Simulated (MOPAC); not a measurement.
MOPAC input (PM7):

```
PM7 PRECISE GNORM=0.05 LET XYZ CHARGE=-1 GEO-OK AUX(PRECISION=9) THREADS=1
HBrFGe

Ge   -1.07624000 1   -0.33385800 1    0.28248900 1
F    -1.65312100 1    1.36401400 1   -0.11715100 1
Br    1.44717200 1   -0.01985300 1   -0.19308500 1
H    -1.33324400 1   -0.89779400 1   -1.22730500 1
```

Output:

```
 *******************************************************************************
 **                                                                           **
 **                              MOPAC v23.2.5                                **
 **                                                                           **
 *******************************************************************************
 ** MOPAC's Digital Object Identifier: https://doi.org/10.5281/zenodo.6511958 **
 **                                                                           **
 ** Please cite the open-source release paper for use of this MOPAC version:  **
 ** J. E. Moussa and J. J. P. Stewart (2026)                                  **
 ** MOPAC: An open-source semiempirical molecular orbital program             **
 ** J. Open Source Softw., 11(119), 8025, https://doi.org/10.21105/joss.08025 **
 *******************************************************************************

                              PM7 CALCULATION RESULTS

 *******************************************************************************
 *  PM7        - The PM7 Hamiltonian to be used
 *  GEO-OK     - OVERRIDE INTERATOMIC DISTANCE AND OTHER SAFETY CHECKS
 *
 *
 *
 *                 CHARGE ON SYSTEM = -1
 *
 *
 *
 *  LET        - OVERRIDE SOME SAFETY CHECKS
 *  PRECISE    - TIGHTER CRITERIA TO BE USED
 *  XYZ        - CARTESIAN COORDINATE SYSTEM TO BE USED
 *  GNORM      - EXIT WHEN GRADIENT NORM DROPS BELOW 0.050
 *  AUX        - OUTPUT AUXILIARY INFORMATION
 *******************************************************************************
PM7 PRECISE GNORM=0.05 LET XYZ CHARGE=-1 GEO-OK AUX(PRECISION=9) THREADS=1
 HBrFGe

   ATOM   CHEMICAL          X               Y               Z
  NUMBER   SYMBOL      (ANGSTROMS)     (ANGSTROMS)     (ANGSTROMS)

     1      Ge         -1.07624000  *  -0.33385800  *   0.28248900  *
     2       F         -1.65312100  *   1.36401400  *  -0.11715100  *
     3      Br          1.44717200  *  -0.01985300  *  -0.19308500  *
     4       H         -1.33324400  *  -0.89779400  *  -1.22730500  *

          CARTESIAN COORDINATES

    NO.       ATOM           X           Y           Z

     1        Ge         -1.0762     -0.3339      0.2825
     2         F         -1.6531      1.3640     -0.1172
     3        Br          1.4472     -0.0199     -0.1931
     4         H         -1.3332     -0.8978     -1.2273

 General Reference for PM7:
 "Optimization of Parameters for Semiempirical Methods VI: More Modifications to the
 NDDO Approximations and Re-optimization of Parameters", J. J. P. Stewart, J. Mol. Mod., 1:32, 19 (2013)
 https://link.springer.com/article/10.1007/s00894-012-1667-x

           Empirical Formula: H Ge F Br  =     4 atoms

      MOLECULAR POINT GROUP   :   C1

      RHF CALCULATION, NO. OF DOUBLY OCCUPIED LEVELS = 10

          Geometry optimization using EF

          DIAGONAL MATRIX USED AS START HESSIAN

 CYCLE:     1  GRAD.:    66.101 HEAT: -98.11495
 CYCLE:     2  GRAD.:    22.152 HEAT: -105.8024
 CYCLE:     3  GRAD.:    17.935 HEAT: -107.0127
 CYCLE:     4  GRAD.:    41.325 HEAT: -110.2176
 CYCLE:     5  GRAD.:   149.109 HEAT: -108.3403
 CYCLE:     6  GRAD.:    43.361 HEAT: -118.5559
 CYCLE:     7  GRAD.:    54.759 HEAT: -118.4839
 CYCLE:     8  GRAD.:    29.078 HEAT: -120.9720
 CYCLE:     9  GRAD.:    68.668 HEAT: -118.1503
 CYCLE:    10  GRAD.:     6.954 HEAT: -121.8002
 CYCLE:    11  GRAD.:     6.937 HEAT: -121.9323
 CYCLE:    12  GRAD.:     3.705 HEAT: -122.0386
 CYCLE:    13  GRAD.:     1.612 HEAT: -122.0568
 CYCLE:    14  GRAD.:     0.436 HEAT: -122.0598
 CYCLE:    15  GRAD.:     0.318 HEAT: -122.0604
 CYCLE:    16  GRAD.:     0.169 HEAT: -122.0612
 CYCLE:    17  GRAD.:     0.051 HEAT: -122.0612
 CYCLE:    18  GRAD.:     0.025 HEAT: -122.0612

     GRADIENT =  0.02488 IS LESS THAN CUTOFF =  0.05000

 -------------------------------------------------------------------------------
 PM7 PRECISE GNORM=0.05 LET XYZ CHARGE=-1 GEO-OK AUX(PRECISION=9) THREADS=1
 HBrFGe

     GEOMETRY OPTIMISED USING EIGENVECTOR FOLLOWING (EF).
     SCF FIELD WAS ACHIEVED

                              PM7 CALCULATION
                                                       MOPAC v23.2.5 Linux

          FINAL HEAT OF FORMATION =       -122.06124 KCAL/MOL =    -510.70424 KJ/MOL

          COSMO AREA              =        105.87 SQUARE ANGSTROMS
          COSMO VOLUME            =         94.13 CUBIC ANGSTROMS

          GRADIENT NORM           =          0.02488          =       0.01244 PER ATOM
          IONIZATION POTENTIAL    =          3.377743 EV
          HOMO LUMO ENERGIES (EV) =         -3.378  3.175
          NO. OF FILLED LEVELS    =         10
          MOLECULAR WEIGHT        =        172.5003         POINT GROUP:  Cs

          MOLECULAR DIMENSIONS (Angstroms)

            Atom       Atom       Distance
           Br     3    F     2     3.24621
            H     4   Br     3     2.36346
            H     4   Ge     1     0.00012

          SCF CALCULATIONS        =         19

   ATOM   CHEMICAL          X               Y               Z
  NUMBER   SYMBOL      (ANGSTROMS)     (ANGSTROMS)     (ANGSTROMS)

     1      Ge         -0.99243917  *  -0.09829485  *  -0.05962160  *
     2       F         -1.63983558  *   1.10870314  *   0.20833500  *
     3      Br          1.37165073  *  -0.05592325  *  -0.12699904  *
     4       H         -1.42967499  *  -1.46728560  *  -0.32552259  *

                             CARTESIAN COORDINATES

   1   Ge       -0.992439165    -0.098294846    -0.059621598
   2    F       -1.639835576     1.108703135     0.208334996
   3   Br        1.371650727    -0.055923248    -0.126999044
   4    H       -1.429674987    -1.467285598    -0.325522594

           Empirical Formula: H Ge F Br  =     4 atoms

      MOLECULAR POINT GROUP   :   Cs

                  EIGENVALUES
 -34.92653 -21.47654 -13.00463 -11.51766 -11.28744  -8.66127  -6.88385  -6.36425
  -5.91694  -3.37774   3.17474   4.92145   8.26487 268.71349 268.76213 268.81973
 269.25164 269.25654

              NET ATOMIC CHARGES AND DIPOLE CONTRIBUTIONS

  ATOM NO.   TYPE          CHARGE      No. of ELECS.   s-Pop       p-Pop       d-Pop
    1         Ge          -0.243938        4.2439     0.78431     3.45963
    2          F          -0.480313        7.4803     1.91643     5.56388
    3         Br          -0.349243        7.3492     1.93190     5.41569     0.00165
    4          H           0.073494        0.9265     0.92651
 DIPOLE           X         Y         Z       TOTAL
 POINT-CHG.     2.279    -2.645    -0.615     3.545
 HYBRID        -0.327     0.940     0.203     1.016
 SUM            1.952    -1.704    -0.411     2.623

          ATOMIC ORBITAL ELECTRON POPULATIONS

     Atom    s        px        py        pz      x^2-y^2     xz        z^2       yz        xy
    1 Ge   0.78431   0.66341   0.84836   1.94786
    2  F   1.91643   1.86161   1.71607   1.98621
    3 Br   1.93190   1.43616   1.98091   1.99863   0.00065   0.00042   0.00024   0.00000   0.00034
    4  H   0.92651

 **********************
 *                    *
 * JOB ENDED NORMALLY *
 *                    *
 **********************

 == MOPAC DONE ==
```

The dipole moment of an ion depends on the origin.

The geometry given is a B3LYP-D3(BJ)/def2-TZVP minimum.
